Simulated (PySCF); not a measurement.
Gas-phase reaction: 4 HPO2 = P4 + 6 O + 2 H2O

Energies from PySCF (xtb for GFN2), thermal terms from the rigid-rotor harmonic-oscillator model, ideal gas at 1 bar. † marks an energy on the PBE0/def2-TZVP geometry and frequencies; other levels use their own. MP2 and CCSD(T) freeze the core. Open shells (unrestricted): O (multiplicity 3, electronic degeneracy 9); the rest are closed-shell singlets. GFN2 has no spin-polarisation term. Spin-orbit splitting is ignored; it lowers the true energy and changes the entropy of O. HPO2: computed as isolated molecules; such fragments, hydroxides, amides, oligomers or adducts are transient or little studied in the gas. MP2 isn't extrapolated to the basis-set limit; its ΔH°(298 K) is 2683.3 kJ in def2-SVP and 2976.7 kJ in def2-TZVPP. CCSD(T) isn't extrapolated to the basis-set limit; its ΔH°(298 K) is 2498.1 kJ in def2-SVP and 2785.6 kJ in def2-TZVPP. The harmonic model lacks anharmonicity and excited electronic states, which grow with temperature; levels with a mode under 35 cm⁻¹ are left out. Internal rotation in HPO2 is treated as a harmonic vibration of one conformer, which makes the entropy rough.

ΔH° and ΔS° at 298 K: CCSD(T)/def2-TZVPP† 2786 kJ, 579 J/K; GFN2-xTB 5242 kJ, 579 J/K; HF/def2-TZVP† 1658 kJ, 579 J/K; M06-2X/def2-TZVP† 2879 kJ, 579 J/K; MP2/def2-SVP† 2683 kJ, 579 J/K; PBE/def2-SVP 2951 kJ, 576 J/K.

Problem. With the heat capacities included, give log10 K (1 bar) at 500, 600, 800, 1000, 1400 K from CCSD(T)/def2-TZVPP†, GFN2-xTB, HF/def2-TZVP†, M06-2X/def2-TZVP†, MP2/def2-SVP†, PBE/def2-SVP.

Solution. 
```
T (K)  CCSD(T)/def2-TZVPP†  GFN2-xTB  HF/def2-TZVP†  M06-2X/def2-TZVP†  MP2/def2-SVP†  PBE/def2-SVP
-----  -------------------  --------  -------------  -----------------  -------------  ------------
500                 -260.4    -517.1         -142.6             -270.2         -249.8        -277.9
600                 -211.8    -425.6         -113.6             -219.9         -202.9        -226.4
800                 -150.8    -311.3          -77.2             -157.0         -144.2        -161.9
1000                -114.3    -242.7          -55.4             -119.2         -108.9        -123.2
1400                 -72.5    -164.2          -30.4              -76.0          -68.7         -79.0
```
